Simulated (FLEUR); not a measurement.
# ErS2: which magnetic order is lowest

Aim: find out whether ErS2 carries moments, and which collinear order costs least.

Calculated with FLEUR MaX-R8.1; PBE with U = 6.7 eV, J = 0.7 eV on Er f; all-electron FLAPW, Dirac cores, scalar-relativistic bands.

Report form: the programs' logs are mostly left out.

## (1) The structure

The structure is tetragonal, space group P4/nmm (No. 129). Conventional cell: a = 3.821 Å, b = 3.821 Å, c = 7.862 Å, α = 90.00°, β = 90.00°, γ = 90.00°. Nearest to Er lie 9 S at 2.80 to 2.87 Å. Nearest to S lie 5 Er at 2.80 to 2.82 Å. Nearest to S lie 4 S at 2.70 Å and 4 Er at 2.87 Å. Farther neighbours and most contacts between anions are not listed.

Coordinates:

```
Er S
1.0
     3.82081    0.00000    0.00000
     0.00000    3.82081    0.00000
     0.00000    0.00000    7.86213
Er S
2 4
Direct
  0.00000 0.50000 0.72681
  0.50000 0.00000 0.27319
  0.00000 0.50000 0.36862
  0.50000 0.00000 0.63138
  0.00000 0.00000 0.00000
  0.50000 0.50000 0.00000
```

The cell comes from a database of computed structures and need not be the stable phase.

## (2) Order 1, typed as ferro ++

The parallel start is the test of whether parallel moments hold. The U counters the self-interaction that shrinks the moments of a localised shell.

The file n_mmp_mat seeds the f occupations with whole cubic orbitals by Hund's first rule, so that the U acts from the first pass. inpgen writes inp.xml from crystal.txt; cutoffs, mixing, functional, smearing and local orbitals are then set in the file. The k list default-1 (kpts.xml, not shown) is a Γ-centred 6×6×6 mesh; where the ranks do not divide the number of points, some are split in two of half the weight.

inp.xml reads:

```
<?xml version="1.0" encoding="UTF-8" standalone="no"?>
<fleurInput fleurInputVersion="0.39">
   <comment>
      ErS2
   </comment>
   <calculationSetup>
      <cutoffs Kmax="3.6" Gmax="10.8" GmaxXC="10.8" numbands="0"/>
      <scfLoop itmax="130" minDistance="0.0001" maxIterBroyd="15" imix="Anderson" alpha="0.05" precondParam="0.0" spinf="2.0" sdNocoIR="T"/>
      <coreElectrons ctail="T" frcor="F" kcrel="0" coretail_lmax="0"/>
      <xcFunctional name="pbe" relativisticCorrections="F"/>
      <magnetism jspins="2"/>
      <soc l_soc="F" theta="0.0" phi="0.0" spav="F"/>
      <expertModes spex="0" secvar="F"/>
      <geometryOptimization l_f="F" forcealpha="1.0" forcemix="BFGS" epsdisp="0.00001" epsforce="0.00001"/>
      <ldaU l_linMix="F" mixParam="0.05" spinf="1.0"/>
   </calculationSetup>
   <cell>
      <bzIntegration valenceElectrons="68.0" mode="hist" fermiSmearingEnergy="0.00110248">
         <kPointListSelection listName="default-1"/>
         <xi:include xmlns:xi="http://www.w3.org/2001/XInclude" href="kpts.xml"> </xi:include>
      </bzIntegration>
      <xi:include xmlns:xi="http://www.w3.org/2001/XInclude" href="sym.xml"> </xi:include>
      <bulkLattice scale="1.0">
         <bravaisMatrix>
            <row-1>    7.2202923731881263     0.0000000000000000     0.0000000000000000</row-1>
            <row-2>    0.0000000000000000     7.2202923731881263     0.0000000000000000</row-2>
            <row-3>    0.0000000000000000     0.0000000000000000    14.8572713977547686</row-3>
         </bravaisMatrix>
      </bulkLattice>
   </cell>
   <atomSpecies>
      <species name="Erbium (Er3.000" element="Er" atomicNumber="68">
         <mtSphere radius="2.68" gridPoints="885" logIncrement="0.015"/>
         <atomicCutoffs lmax="10" lnonsphr="8"/>
         <electronConfig flipSpins="F">
            <coreConfig>(1s1/2) (2s1/2) (2p1/2) (2p3/2) (3s1/2) (3p1/2) (3p3/2) (4s1/2) (3d3/2) (3d5/2) (4p1/2) (4p3/2) (4d3/2) (4d5/2)</coreConfig>
            <valenceConfig>(5s1/2) (5p1/2) (5p3/2) (6s1/2) (4f5/2) (4f7/2)</valenceConfig>
            <stateOccupation state="(4f5/2)" spinUp="3.0" spinDown="2.1428571428571"/>
            <stateOccupation state="(4f7/2)" spinUp="4.0" spinDown="2.8571428571429"/>
         </electronConfig>
         <energyParameters s="6" p="6" d="5" f="4"/>
         <ldaU l="3" U="6.7" J="0.7" l_amf="F"/>
         <lo type="SCLO" l="0" n="5" eDeriv="0"/>
         <lo type="SCLO" l="1" n="5" eDeriv="0"/>
      </species>
      <species name="Sulfur (S)" element="S" atomicNumber="16">
         <mtSphere radius="2.49" gridPoints="823" logIncrement="0.014"/>
         <atomicCutoffs lmax="10" lnonsphr="8"/>
         <electronConfig flipSpins="F">
            <coreConfig>(1s1/2) (2s1/2) (2p1/2) (2p3/2)</coreConfig>
            <valenceConfig>(3s1/2) (3p1/2) (3p3/2)</valenceConfig>
            <stateOccupation state="(3p1/2)" spinUp="0.666667" spinDown="0.666667"/>
            <stateOccupation state="(3p3/2)" spinUp="1.333333" spinDown="1.333333"/>
         </electronConfig>
         <energyParameters s="3" p="3" d="3" f="4"/>
      </species>
   </atomSpecies>
   <atomGroups>
      <atomGroup species="Erbium (Er3.000">
         <relPos label="                   1">-1.000/4.000 1.000/4.000 -.2731929300</relPos>
         <relPos label="                   2">1.000/4.000 -1.000/4.000 .2731929300</relPos>
         <force calculate="T" relaxXYZ="TTT"/>
      </atomGroup>
      <atomGroup species="Sulfur (S)">
         <relPos label="                   3">-1.000/4.000 1.000/4.000 .3686184300</relPos>
         <relPos label="                   4">1.000/4.000 -1.000/4.000 -.3686184300</relPos>
         <force calculate="T" relaxXYZ="TTT"/>
      </atomGroup>
      <atomGroup species="Sulfur (S)">
         <relPos label="                   5">-1.000/4.000 -1.000/4.000 .0000000000</relPos>
         <relPos label="                   6">1.000/4.000 1.000/4.000 .0000000000</relPos>
         <force calculate="T" relaxXYZ="TTT"/>
      </atomGroup>
   </atomGroups>
   <output dos="F" band="F" slice="F">
      <bandDOS minEnergy="-.5*Htr" maxEnergy="0.5*Htr" sigma="0.015" storeEVData="T"/>
      <plotting iplot="0" polar="F">
         <plot TwoD="T" vec1="  1.0  0.0  0.0" vec2="  0.0  1.0  0.0" vec3="  0.0  0.0  1.0" zero="  0.0  0.0  0.0" file="plot"/>
      </plotting>
      <moessbauerParams electricFieldGradient="F" isomerShift="F" coreHyperfine="F" valenceHyperfine="F"/>
   </output>
</fleurInput>
```

crystal.txt reads:

```
ErS2
&input film=F cartesian=F /
3.82081418000  0.00000000000  0.00000000000
0.00000000000  3.82081418000  0.00000000000
0.00000000000  0.00000000000  7.86212944000
1.8897261246
1.0 1.0 1.0

6
68 0.00000000000  0.50000000000  0.72680707000 : 3.000
68 0.50000000000  0.00000000000  0.27319293000 : 3.000
16 0.00000000000  0.50000000000  0.36861843000
16 0.50000000000  0.00000000000  0.63138157000
16 0.00000000000  0.00000000000  0.00000000000
16 0.50000000000  0.50000000000  0.00000000000

&kpt div1=6 div2=6 div3=6 gamma=T /
```

Launch:

```bash
$ OMP_NUM_THREADS=1 inpgen -f crystal.txt > inpgen.log  # inp.xml is then edited as shown
$ OMP_NUM_THREADS=1 mpirun -n 4 fleur_MPI > fleur.log
```

Wall time 2.3 min (4 MPI ranks of Intel Xeon 6975P-C (Granite Rapids), shared host); peak memory 0.41 GiB.

Spin moment in the muffin-tin sphere by atom:

| atom | spin moment in the muffin-tin sphere (μB) |
| --- | --- |
| Er1 | 2.97 |
| Er2 | 2.97 |
| S3 | 0.00 |
| S4 | 0.00 |
| S5 | 0.00 |
| S6 | 0.00 |

This step gave:

```
free energy                                                       : -756382.8617 eV
program's band gap on this mesh (in a metal only a level spacing) : 0.1314 eV
magnetization                                                     : 5.976 μB
final state                                                       : ferromagnetic
```

After 39 cycles the largest moment stands at 2.97 μB.

## (3) Order 2, typed as antiferro +-

An opposed order shows whether neighbours prefer unlike signs.

Changes to inp.xml since step 2:

```diff
@@ -45,2 +45,16 @@
       </species>
+      <species name="Erbium (Er-3.000" element="Er" atomicNumber="68">
+         <mtSphere radius="2.68" gridPoints="885" logIncrement="0.015"/>
+         <atomicCutoffs lmax="10" lnonsphr="8"/>
+         <electronConfig flipSpins="F">
+            <coreConfig>(1s1/2) (2s1/2) (2p1/2) (2p3/2) (3s1/2) (3p1/2) (3p3/2) (4s1/2) (3d3/2) (3d5/2) (4p1/2) (4p3/2) (4d3/2) (4d5/2)</coreConfig>
+            <valenceConfig>(5s1/2) (5p1/2) (5p3/2) (6s1/2) (4f5/2) (4f7/2)</valenceConfig>
+            <stateOccupation state="(4f5/2)" spinUp="2.1428571428571" spinDown="3.0"/>
+            <stateOccupation state="(4f7/2)" spinUp="2.8571428571429" spinDown="4.0"/>
+         </electronConfig>
+         <energyParameters s="6" p="6" d="5" f="4"/>
+         <ldaU l="3" U="6.7" J="0.7" l_amf="F"/>
+         <lo type="SCLO" l="0" n="5" eDeriv="0"/>
+         <lo type="SCLO" l="1" n="5" eDeriv="0"/>
+      </species>
       <species name="Sulfur (S)" element="S" atomicNumber="16">
@@ -59,4 +73,7 @@
       <atomGroup species="Erbium (Er3.000">
-         <relPos label="                   1">-1.000/4.000 1.000/4.000 -.2731929300</relPos>
-         <relPos label="                   2">1.000/4.000 -1.000/4.000 .2731929300</relPos>
+         <relPos label="                   1">.0000000000 1.000/2.000 -.2731929300</relPos>
+         <force calculate="T" relaxXYZ="TTT"/>
+      </atomGroup>
+      <atomGroup species="Erbium (Er-3.000">
+         <relPos label="                   2">1.000/2.000 .0000000000 .2731929300</relPos>
          <force calculate="T" relaxXYZ="TTT"/>
@@ -64,4 +81,3 @@
       <atomGroup species="Sulfur (S)">
-         <relPos label="                   3">-1.000/4.000 1.000/4.000 .3686184300</relPos>
-         <relPos label="                   4">1.000/4.000 -1.000/4.000 -.3686184300</relPos>
+         <relPos label="                   3">.0000000000 1.000/2.000 .3686184300</relPos>
          <force calculate="T" relaxXYZ="TTT"/>
@@ -69,4 +85,8 @@
       <atomGroup species="Sulfur (S)">
-         <relPos label="                   5">-1.000/4.000 -1.000/4.000 .0000000000</relPos>
-         <relPos label="                   6">1.000/4.000 1.000/4.000 .0000000000</relPos>
+         <relPos label="                   4">1.000/2.000 .0000000000 -.3686184300</relPos>
+         <force calculate="T" relaxXYZ="TTT"/>
+      </atomGroup>
+      <atomGroup species="Sulfur (S)">
+         <relPos label="                   5">.0000000000 .0000000000 .0000000000</relPos>
+         <relPos label="                   6">1.000/2.000 1.000/2.000 .0000000000</relPos>
          <force calculate="T" relaxXYZ="TTT"/>
```

Changes to crystal.txt since step 2:

```diff
@@ -10,3 +10,3 @@
 68 0.00000000000  0.50000000000  0.72680707000 : 3.000
-68 0.50000000000  0.00000000000  0.27319293000 : 3.000
+68 0.50000000000  0.00000000000  0.27319293000 : -3.000
 16 0.00000000000  0.50000000000  0.36861843000
```

It took 4.4 min on 4 MPI ranks; peak memory 0.57 GiB; 17 min of CPU time.

Spin moment in the muffin-tin sphere by atom:

| atom | spin moment in the muffin-tin sphere (μB) |
| --- | --- |
| Er1 | 2.97 |
| Er2 | -2.97 |
| S3 | 0.01 |
| S4 | -0.01 |
| S5 | 0.00 |
| S6 | 0.00 |

Numbers from this step:

- free energy: -756382.8630 eV
- program's band gap on this mesh (in a metal only a level spacing): 0.1832 eV
- magnetization: 0 μB
- final state: antiferromagnetic

It lies 0.626 meV a seeded atom under the first start, and its largest moment is 2.97 μB against 2.97 μB.

## (4) Ranking

Free energies are divided by the number of seeded atoms.

Orders:

| start | final state | typed order kept | energy over the lowest (meV a seeded atom) | largest sphere moment (μB) | net moment (μB a primitive cell) | mesh matched | CPU time (s) |
| --- | --- | --- | --- | --- | --- | --- | --- |
| ferro ++ | ferromagnetic | yes | 0.6261 | 2.973 | 5.976 | yes | 540.6 |
| antiferro +- | antiferromagnetic | yes | 0 | 2.974 | 0 | yes | 1042 |

## (5) Spin–orbit coupling, moments along [001]

Spin–orbit coupling ties the spins to the lattice and lets orbital moments form.

A new self-consistent run of the start antiferro +-, with the moments along z. Here n_mmp_mat seeds f states of whole m by Hund's three rules.

Changes to inp.xml since step 2:

```diff
@@ -6,3 +6,3 @@
    <calculationSetup>
-      <cutoffs Kmax="3.6" Gmax="10.8" GmaxXC="10.8" numbands="0"/>
+      <cutoffs Kmax="3.6" Gmax="10.8" GmaxXC="10.8" numbands="188"/>
       <scfLoop itmax="130" minDistance="0.0001" maxIterBroyd="15" imix="Anderson" alpha="0.05" precondParam="0.0" spinf="2.0" sdNocoIR="T"/>
@@ -11,3 +11,3 @@
       <magnetism jspins="2"/>
-      <soc l_soc="F" theta="0.0" phi="0.0" spav="F"/>
+      <soc l_soc="T" theta="0.0" phi="0.0" spav="F"/>
       <expertModes spex="0" secvar="F"/>
@@ -45,2 +45,16 @@
       </species>
+      <species name="Erbium (Er-3.000" element="Er" atomicNumber="68">
+         <mtSphere radius="2.68" gridPoints="885" logIncrement="0.015"/>
+         <atomicCutoffs lmax="10" lnonsphr="8"/>
+         <electronConfig flipSpins="F">
+            <coreConfig>(1s1/2) (2s1/2) (2p1/2) (2p3/2) (3s1/2) (3p1/2) (3p3/2) (4s1/2) (3d3/2) (3d5/2) (4p1/2) (4p3/2) (4d3/2) (4d5/2)</coreConfig>
+            <valenceConfig>(5s1/2) (5p1/2) (5p3/2) (6s1/2) (4f5/2) (4f7/2)</valenceConfig>
+            <stateOccupation state="(4f5/2)" spinUp="2.1428571428571" spinDown="3.0"/>
+            <stateOccupation state="(4f7/2)" spinUp="2.8571428571429" spinDown="4.0"/>
+         </electronConfig>
+         <energyParameters s="6" p="6" d="5" f="4"/>
+         <ldaU l="3" U="6.7" J="0.7" l_amf="F"/>
+         <lo type="SCLO" l="0" n="5" eDeriv="0"/>
+         <lo type="SCLO" l="1" n="5" eDeriv="0"/>
+      </species>
       <species name="Sulfur (S)" element="S" atomicNumber="16">
@@ -59,4 +73,7 @@
       <atomGroup species="Erbium (Er3.000">
-         <relPos label="                   1">-1.000/4.000 1.000/4.000 -.2731929300</relPos>
-         <relPos label="                   2">1.000/4.000 -1.000/4.000 .2731929300</relPos>
+         <relPos label="                   1">.0000000000 1.000/2.000 -.2731929300</relPos>
+         <force calculate="T" relaxXYZ="TTT"/>
+      </atomGroup>
+      <atomGroup species="Erbium (Er-3.000">
+         <relPos label="                   2">1.000/2.000 .0000000000 .2731929300</relPos>
          <force calculate="T" relaxXYZ="TTT"/>
@@ -64,4 +81,3 @@
       <atomGroup species="Sulfur (S)">
-         <relPos label="                   3">-1.000/4.000 1.000/4.000 .3686184300</relPos>
-         <relPos label="                   4">1.000/4.000 -1.000/4.000 -.3686184300</relPos>
+         <relPos label="                   3">.0000000000 1.000/2.000 .3686184300</relPos>
          <force calculate="T" relaxXYZ="TTT"/>
@@ -69,4 +85,8 @@
       <atomGroup species="Sulfur (S)">
-         <relPos label="                   5">-1.000/4.000 -1.000/4.000 .0000000000</relPos>
-         <relPos label="                   6">1.000/4.000 1.000/4.000 .0000000000</relPos>
+         <relPos label="                   4">1.000/2.000 .0000000000 -.3686184300</relPos>
+         <force calculate="T" relaxXYZ="TTT"/>
+      </atomGroup>
+      <atomGroup species="Sulfur (S)">
+         <relPos label="                   5">.0000000000 .0000000000 .0000000000</relPos>
+         <relPos label="                   6">1.000/2.000 1.000/2.000 .0000000000</relPos>
          <force calculate="T" relaxXYZ="TTT"/>
```

Changes to crystal.txt since step 2:

```diff
@@ -10,3 +10,3 @@
 68 0.00000000000  0.50000000000  0.72680707000 : 3.000
-68 0.50000000000  0.00000000000  0.27319293000 : 3.000
+68 0.50000000000  0.00000000000  0.27319293000 : -3.000
 16 0.00000000000  0.50000000000  0.36861843000
@@ -16,2 +16,3 @@
 
+&soc 0.0000000 0.0000000 /
 &kpt div1=6 div2=6 div3=6 gamma=T /
```

Wall time 21 min (4 MPI ranks); peak memory 1.2 GiB.

The run was cut off at its time limit.

After 37 cycles the density distance stands at 0.0041 me/bohr³, still falling.

## (6) Summary of results

```json
{
 "lowest state found": "antiferromagnetic (typed antiferro +-)",
 "largest site spin moment": "2.97 μB",
 "next finished state": "ferromagnetic, 0.626 meV a seeded atom higher"
}
```

What this shows: The lowest state found is antiferromagnetic, reached from the start antiferro +-, with moments up to 2.97 μB. The two lowest states lie so close that the mesh, the functional or spin–orbit coupling could swap them. The self-consistent run with spin–orbit coupling gave no result. Only 2 starts were tried; other patterns of signs, canted and longer-period orders were not. Open f shells have many stationary orbital fillings, so the state need not be the lowest, and spin-only moments miss the orbital part.

[Logs and program files are shortened in this print: banners, set-up blocks, solver, clock and traceback lines can be left out without a mark of their own.]

[Logs are printed without paths, hosts, clocks, repeated set-up lines and the standing remarks that a program may print on its own settings, such as how far it seeks lower states.]

[Hosts, paths, dates, database ids (printed as entryN), source tags and the programs' standing remarks are cut or masked in the printed files.]

[Where a cell is said to come from a database of computed structures, the database is the Materials Project.]
